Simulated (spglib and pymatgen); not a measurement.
Space group I4/mmm (No. 139); a = b = 7.3483 Å, c = 8.4263 Å, α = β = γ = 90.00°

| atom | site | symmetry | x | y | z |
|---|---|---|---|---|---|
| Ca | 4d | -4m2 | 0.0000 | 0.5000 | 0.2500 |
| Ca | 4e | 4mm | 0.0000 | 0.0000 | 0.2932 |
| In | 8h | m.2m | 0.2168 | 0.2168 | 0.0000 |

The cell is strained by +3 % along [100]; perpendicular directions and fractional coordinates are kept.

Question: What space group results, and how do the sites split?

Answer: Orthorhombic, point group mmm (order 8, from 16), Pearson symbol oI16. Geometry alone; nothing is said of energy. Sites in one of the equivalent settings:

Space group Immm (No. 71); a = 7.3483 Å, b = 7.5688 Å, c = 8.4263 Å, α = β = γ = 90.00°

```
atom  site  symmetry       x       y       z
----  ----  --------  ------  ------  ------
Ca      4j       mm2  0.0000  0.5000  0.2500
Ca      4i       mm2  0.0000  0.0000  0.2932
In      8n       ..m  0.2168  0.2168  0.0000
```

Coordinates from mp-21187 of the Materials Project (computed, not measured). (spglib and pymatgen; tolerance 0.01 Å.)
